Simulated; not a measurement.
## A self-consistent single point of Rb2Te (Pnma, 12 atoms in the cell) with the unnamed code

Method: PBEsol, default PAW files made with PBE (plane waves; the unnamed code).

Input as run:

Input for the unnamed code:
```yaml
# Rb2Te
crystal:
  lattice:
    - [9.015844, 0.000000, 0.000000]
    - [0.000000, 5.496513, 0.000000]
    - [0.000000, 0.000000, 10.990489]
  atoms:
    - { symbol: Rb, position: [0.469830, 0.750000, 0.326140] }
    - { symbol: Rb, position: [0.530170, 0.250000, 0.673860] }
    - { symbol: Rb, position: [0.030170, 0.250000, 0.826140] }
    - { symbol: Rb, position: [0.969830, 0.750000, 0.173860] }
    - { symbol: Rb, position: [0.352610, 0.750000, 0.928850] }
    - { symbol: Rb, position: [0.647390, 0.250000, 0.071150] }
    - { symbol: Rb, position: [0.147390, 0.250000, 0.428850] }
    - { symbol: Rb, position: [0.852610, 0.750000, 0.571150] }
    - { symbol: Te, position: [0.251590, 0.750000, 0.617350] }
    - { symbol: Te, position: [0.748410, 0.250000, 0.382650] }
    - { symbol: Te, position: [0.248410, 0.250000, 0.117350] }
    - { symbol: Te, position: [0.751590, 0.750000, 0.882650] }
basis:
  ecutwfc: 30.9 Ry
kpoints:
  mp_grid: { grid: [3, 4, 2] }
hamiltonian:
  xc: pbesol
  pseudopotentials: { kind: paw }
scf:
  occupations: { method: fixed }
output:
  forces: true
  eigenvalues: true
  stress: true
```

Output (repeated stretches shortened):

```
WARN dft: RAYON_NUM_THREADS=1 ignored (pool sized by the plan → 1); use --threads N
Pseudopotentials: kind: paw
Pseudopotential: Rb, paw, valence charge 9
Pseudopotential: Te, paw, valence charge 16
Crystal: 12 atoms, lattice volume = 544.641 Å³
Basis set: ecut = 420.4159175005146 eV, 10633 PW (Γ), exchange–correlation on 128×80×150 points (8 copies of the dense FFT grid, shifted against one another)
Bands: 82, of which v1, the nominal top of the filled ones, is band 68 counted from 1 (67 counted from 0)
Symmetry: 8 space group operations
Space group: Pnma (ITA 62), of the structure as read, at distance tolerance 8.2e-5 Å
k-points: 12 of 24
PAW frozen core: Rb, regenerated for the run's functional, and the local potential with it
PAW frozen core: Te, regenerated for the run's functional, and the local potential with it
Initial density: superposition of atomic densities (neutral atoms: chi_scale 0, normalization atom), corrected by the library's trained network
Initial wavefunctions: pseudopotential atomic-orbital guess
Eigensolver: davidson
Functional: x = pbesol(κ = 0.804, μ = 0.12345679012345678), c = pbesol(β = 0.046)
SCF iter   1: F=—  HF=-53353.667372 eV  |F-HF|=—  |Δ(HF+E_count)|=         —  Δρ=1.45e-3  dr2=1.12e-2  ethr=1.77e-3  ⟨swp⟩=6.0  Hψ=3239  notcnv=0  defer=116
all-band conjugate gradients solve this SCF's bands
preconditioner: auto → Resta (q_TF=auto, 2.165 Å⁻¹)
SCF iter   2: F=—  HF=-53353.667392 eV  |F-HF|=—  |Δ(HF+E_count)|=   1.95e-5  Δρ=7.63e-4  dr2=2.42e-3  ethr=8.21e-6  ⟨swp⟩=4.2  Hψ=2304  notcnv=0  defer=144
SCF iter   3: F=—  HF=-53353.668371 eV  |F-HF|=—  |Δ(HF+E_count)|=   9.79e-4  Δρ=2.47e-4  dr2=4.76e-4  ethr=1.78e-6  ⟨swp⟩=2.0  Hψ=1063  notcnv=0  defer=144
SCF iter   4: F=—  HF=-53353.668578 eV  |F-HF|=—  |Δ(HF+E_count)|=   2.08e-4  Δρ=4.37e-5  dr2=1.70e-5  ethr=3.50e-7  ⟨swp⟩=2.0  Hψ=1091  notcnv=0  defer=144
SCF iter   5: F=—  HF=-53353.668460 eV  |F-HF|=—  |Δ(HF+E_count)|=   1.18e-4  Δρ=1.21e-5  dr2=1.14e-6  ethr=1.25e-8  ⟨swp⟩=2.0  Hψ=1364  notcnv=0  defer=134
SCF iter   6: F=—  HF=-53353.668462 eV  |F-HF|=—  |Δ(HF+E_count)|=   1.69e-6  Δρ=4.70e-6  dr2=1.89e-7  ethr=8.35e-10  ⟨swp⟩=2.0  Hψ=1713  notcnv=0  defer=135
SCF iter   7: F=-53353.668462 eV  HF=-53353.668462 eV  |F-HF|=4.16e-9  |Δ(HF+E_count)|=   9.85e-8  Δρ=9.62e-7  dr2=6.79e-9  ethr=7.35e-11  ⟨swp⟩=17.7  Hψ=6148  notcnv=0
SCF 1 converged in 7 iterations: F = -53353.668462 eV  dr2 = 6.79e-9
SCF converged after 7 iterations
Free energy (F): -53353.668462 eV
Harris-Foulkes:  -53353.668462 eV  (|F-HF|=4.16e-9)
Internal energy: -53353.668462 eV  (E = F + TS)
E sigma→0 (E₀):  -53353.668462 eV
Fermi energy:    3.839153 eV
--- Per-component energies (eV) ---
  E_band       = -1868.208887
  E_kinetic    = 2267.535983
  E_local      = -11257.293881  (includes V_loc(G=0)·N_el)
  E_nonlocal   = 168.247650
  E_hartree    = 5146.940683
  E_xc         = -1529.599918
  E_vxc        = -1509.773935  (∫ρ·V_xc dr)
  E_paw        = -38895.531195  (= ΣΔE_a)
  E_vpaw       = -1830.804582  (= ΣTr[D̂ρ^β])
  E_aug_tail   = -0.000750  (compensation charges beyond the density's cutoff)
  E_ewald      = -9256.455660
  E_core_change = 2.488627  (= ΣΔE_core)
  E_smearing   = -0.000000  (= −TS)
  E_closure    = 0.000000  (closes the sum)
  Σ components = -53353.668462   (vs F -53353.668462, Δ=0.00e0)
--- Forces (eV/Å), atoms counted from 1 ---
  atom   1  Rb     0.00757034     0.00000000     0.01665438
  atom   2  Rb    -0.00757034     0.00000000    -0.01665438
  atom   3  Rb    -0.00757034     0.00000000     0.01665438
  atom   4  Rb     0.00757034     0.00000000    -0.01665438
  atom   5  Rb    -0.00603391     0.00000000     0.01178580
  atom   6  Rb     0.00603391     0.00000000    -0.01178580
  atom   7  Rb     0.00603391     0.00000000     0.01178580
  atom   8  Rb    -0.00603391     0.00000000    -0.01178580
  atom   9  Te    -0.00436154     0.00000000    -0.01305320
  atom  10  Te     0.00436154     0.00000000     0.01305320
  atom  11  Te     0.00436154     0.00000000    -0.01305320
  atom  12  Te    -0.00436154     0.00000000     0.01305320
  max |Σ_I F_I| component: 3.47e-18 eV/Å
--- Stress (GPa, compression-positive) ---
       -0.196825       0.000000       0.000000
        0.000000      -0.187261       0.000000
        0.000000       0.000000      -0.268696
  P = ⅓ Tr σ = -0.2176 GPa (-2.176 kbar)
  The stress holds the Pulay correction. Without it, at fixed plane waves, as pw.x and ABINIT print it: P = -0.2240 GPa
--- Band table (eV; the first three rows and the last of 12) ---
  k-point 0: bands = ["-30.5547", "-30.5547", "-30.5547", "-30.5547", "-30.5535", "-30.5535", "-30.5535", "-30.5535", "-30.5520", "-30.5520", "-30.5520", "-30.5520", "-30.5488", "-30.5488", "-30.5488", "-30.5488", "-30.5475", "-30.5475", "-30.5474", [...]
  k-point 1: bands = ["-30.5547", "-30.5547", "-30.5547", "-30.5547", "-30.5535", "-30.5535", "-30.5535", "-30.5535", "-30.5520", "-30.5520", "-30.5520", "-30.5520", "-30.5488", "-30.5488", "-30.5488", "-30.5488", "-30.5475", "-30.5475", "-30.5474", [...]
  k-point 2: bands = ["-30.5547", "-30.5547", "-30.5547", "-30.5547", "-30.5535", "-30.5535", "-30.5535", "-30.5535", "-30.5520", "-30.5520", "-30.5520", "-30.5520", "-30.5488", "-30.5488", "-30.5488", "-30.5488", "-30.5474", "-30.5474", "-30.5474", [...]
  k-point 11: bands = ["-30.5547", "-30.5547", "-30.5547", "-30.5547", "-30.5535", "-30.5535", "-30.5535", "-30.5535", "-30.5520", "-30.5520", "-30.5520", "-30.5520", "-30.5488", "-30.5488", "-30.5488", "-30.5488", "-30.5474", "-30.5474", [...]
```

The run converged in 7 iterations.

The starting cell comes from a database of computed structures (which also holds hypothetical and non-ambient phases and stackings), without a prior relaxation at this level. Its lattice was rescaled by a random factor within 2.5 % of one. Spin-orbit coupling is off. The unnamed code's pressure includes its estimate of the finite-basis (Pulay) stress.
